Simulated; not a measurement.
The volume per atom in a series of structures.

Cell A: LiBH4 (Pnma), 24 atoms in the cell; this is a cell whose start was taken from, or built on, an entry of a structure database, and that this text hasn't matched to a measured one, k-point mesh 8×6×4 on the run's own vectors.
```yaml
crystal:
  lattice:
    - [0.00000, 4.27592, 0.00000]
    - [0.00000, 0.00000, 5.08724]
    - [8.62420, 0.00000, 0.00000]
  atoms:
    - { symbol: Li, position: [0.75000, 0.95118, 0.85511] }
    - { symbol: Li, position: [0.25000, 0.04882, 0.14489] }
    - { symbol: Li, position: [0.25000, 0.45118, 0.64489] }
    - { symbol: Li, position: [0.75000, 0.54882, 0.35511] }
    - { symbol: B, position: [0.25000, 0.29742, 0.38473] }
    - { symbol: B, position: [0.75000, 0.70258, 0.61527] }
    - { symbol: B, position: [0.75000, 0.79742, 0.11527] }
    - { symbol: B, position: [0.25000, 0.20258, 0.88473] }
    - { symbol: H, position: [0.48370, 0.24194, 0.30967] }
    - { symbol: H, position: [0.51630, 0.75806, 0.69033] }
    - { symbol: H, position: [0.51630, 0.74194, 0.19033] }
    - { symbol: H, position: [0.48370, 0.25806, 0.80967] }
    - { symbol: H, position: [0.01630, 0.25806, 0.80967] }
    - { symbol: H, position: [0.98370, 0.74194, 0.19033] }
    - { symbol: H, position: [0.98370, 0.75806, 0.69033] }
    - { symbol: H, position: [0.01630, 0.24194, 0.30967] }
    - { symbol: H, position: [0.25000, 0.16585, 0.50266] }
    - { symbol: H, position: [0.75000, 0.83415, 0.49734] }
    - { symbol: H, position: [0.75000, 0.66585, 0.99734] }
    - { symbol: H, position: [0.25000, 0.33415, 0.00266] }
    - { symbol: H, position: [0.25000, 0.53490, 0.40997] }
    - { symbol: H, position: [0.75000, 0.46510, 0.59003] }
    - { symbol: H, position: [0.75000, 0.03490, 0.09003] }
    - { symbol: H, position: [0.25000, 0.96510, 0.90997] }
```

Cell B: LiBH4 (P6₃mc), 12 atoms in the cell; this is a cell whose start was taken from, or built on, an entry of a structure database, and that this text hasn't matched to a measured one, k-point mesh 12×12×6 on the run's own vectors.
```
LiBH4
1.0
    4.12416     0.00000     0.00000
   -2.06208     3.57163     0.00000
    0.00000     0.00000     7.00583
Li B H
2 2 8
Direct
  0.33333   0.66667   0.10186
  0.66667   0.33333   0.60186
  0.33333   0.66667   0.53784
  0.66667   0.33333   0.03784
  0.33333   0.66667   0.36481
  0.66667   0.33333   0.86481
  0.17271   0.34542   0.59682
  0.82729   0.17271   0.09682
  0.65458   0.82729   0.59682
  0.82729   0.65458   0.09682
  0.17271   0.82729   0.59682
  0.34542   0.17271   0.09682
```

Plane-wave PAW calculations with the program, its default PAW set. Each column's cells are at rest at that level. The structures are the rest points that the relaxations reached, not proven lowest. Larger cells are relaxed from a start prepared with the learned potential CHGNet, on a coarser mesh till forces fall under 0.03 eV/Å, which some starts already meet. The meshes named are those of the closing points.

Values (Å³):

```json
[
 {"system": "A", "PBE+D3(BJ)": "7.82", "r2SCAN+D4 (own geometry)": "8.24"},
 {"system": "B", "PBE+D3(BJ)": "8.60", "r2SCAN+D4 (own geometry)": "8.95"}
]
```

With PBE+D3(BJ) the value of B exceeds that of A by 0.78 Å³. With r2SCAN+D4 (own geometry) the value of B exceeds that of A by 0.71 Å³.
